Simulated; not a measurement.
Model: MgO(100), 3x3 primitive surface cells, 3 layers, lowest layer fixed; cell 8.9 x 8.9 Å; about 4 Å thick over its heavy atoms, 18 atoms held. All values below come from PBE-D3(BJ) (plane waves to 420 eV, PAW). k mesh 1 x 1 x 1. The slab states were run without spin polarisation. Slab thickness, cell and mesh are as stated and are not converged limits. Energies are static: no zero-point or thermal part. Relaxed states are local minima reached from one prepared geometry each.

One H2S a cell is brought to MgO(100). Relaxed result near the molecule:

| atom | x (Å) | y (Å) | z (Å) |
|---|---|---|---|
| Mg(0) | -0.012 | -0.027 | 5.239 |
| O(1) | 1.473 | 1.458 | 5.334 |
| Mg(6) | -0.016 | 2.985 | 5.224 |
| O(7) | 1.483 | 4.456 | 5.267 |
| Mg(18) | 2.996 | -0.030 | 5.223 |
| O(19) | 4.471 | 1.471 | 5.272 |
| Mg(24) | 3.019 | 3.009 | 5.307 |
| S(a0) | 2.468 | 2.448 | 8.013 |
| H(a1) | 1.856 | 1.812 | 6.869 |
| H(a2) | 3.477 | 1.547 | 8.027 |

Problem. What is the adsorption energy against the free H2S and the slab before, and how much of it is dispersion?

Solution. -0.49 eV (negative: bound); the D3 term gives -0.34 eV of it. Bonds to the surface: Mg(24)-S(a0) 2.82 Å.
